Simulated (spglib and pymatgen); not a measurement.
```cif
data_Ag2Ce2Ga6
_chemical_formula_sum 'Ce2 Ga6 Ag2'
_space_group_name_H-M_alt 'I-4m2'
_space_group_IT_number 119
_space_group_name_Hall 'I -4 -2'
_cell_length_a 4.34581
_cell_length_b 4.34581
_cell_length_c 10.82457
_cell_angle_alpha 90.000
_cell_angle_beta 90.000
_cell_angle_gamma 90.000
loop_
_atom_site_label
_atom_site_type_symbol
_atom_site_symmetry_multiplicity
_atom_site_Wyckoff_symbol
_atom_site_fract_x
_atom_site_fract_y
_atom_site_fract_z
_atom_site_occupancy
Ce1 Ce 2 a 0.00000 0.00000 0.00000 1
Ga1 Ga 4 e 0.00000 0.00000 0.38672 1
Ga2 Ga 2 c 0.00000 0.50000 0.25000 1
Ag1 Ag 2 d 0.50000 0.00000 0.25000 1
```

Problem. Describe the stacking of atomic layers parallel to (110) and the surface mesh of an ideal cut.

Solution. Surface mesh 6.146 Å × 6.224 Å, angle 119.6°, area 33.26 Å². The stacking repeats (up to a lateral shift) every 3.073 Å. Layers (atoms within 0.1 Å grouped), per mesh:

```
layer  height (Å)   atoms  gap to next (Å)
-----  ----------  ------  ---------------
1            0.00   Ag Ga             1.54
2            1.54  Ce Ga2             1.54
```

Coordinates from mp-1226621 of the Materials Project (computed, not measured). (spglib and pymatgen; tolerance 0.01 Å.)
